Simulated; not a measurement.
Molecule: BiCl₂, charge 0, multiplicity 2. SMILES: [Cl][Bi][Cl]
Coordinates optimised at B3LYP-D3(BJ)/def2-TZVP:
```
Bi
Cl 1 2.4566
Cl 1 2.4566 2 99.48
```
Charge 0, spin multiplicity 2.

Wanted: vertical electron affinity (to the singlet state of charge -1; a negative value means that the extra electron is unbound and the number depends on the basis; each state is the SCF solution reached for its spin), in eV. Correlated levels leave the core frozen; radicals and triplets are spin-unrestricted; no spin-orbit term is included. Frozen are the shells of the preceding noble gas and the d and f shells that filled before the atom's block. Elements after Kr use the def2 effective core potentials (scalar-relativistic). Anions need diffuse functions: plain sets have none, and the def2-D sets add few, on some elements no p functions. Basis-set limits of correlation are two-point, X^-3; Hartree-Fock from the larger set. [CCSD(T)-MP2]/basis is that difference in the basis named.

```tsv
level	program	vertical electron affinity (eV)
HF/def2-SVPD	unnamed code	0.99
HF/def2-QZVPPD	unnamed code	(withheld)
PBE0/def2-TZVPD	unnamed code	1.66
wB97M-V/def2-TZVPD	unnamed code	(withheld)
wB97X-V/def2-TZVPD	unnamed code	(withheld)
wB97X/def2-TZVPD	unnamed code	1.86
B2PLYP/def2-TZVPD	unnamed code	1.65
RI-MP2/def2-QZVPPD	unnamed code	1.67
RI-MP2/CBS(def2-TZVPPD,def2-QZVPPD)	unnamed code	1.74
SCS-MP2/def2-SVPD	unnamed code	1.43
SCS-MP2/def2-TZVPPD	unnamed code	1.59
CCSD/def2-SVPD	unnamed code	1.47
RI-MP2/CBS(def2-TZVPPD,def2-QZVPPD)+[CCSD(T)-MP2]/def2-SVPD	unnamed code	1.76
RI-MP2/CBS(def2-TZVPPD,def2-QZVPPD)+[CCSD(T)-MP2]/def2-TZVPPD	unnamed code	(withheld)
```

### Question
What belongs in the gaps?

### Answer

- HF/def2-QZVPPD, vertical electron affinity (eV): 0.97
- wB97M-V/def2-TZVPD, vertical electron affinity (eV): 1.78
- wB97X-V/def2-TZVPD, vertical electron affinity (eV): 1.80
- RI-MP2/CBS(def2-TZVPPD,def2-QZVPPD)+[CCSD(T)-MP2]/def2-TZVPPD, vertical electron affinity (eV): 1.79
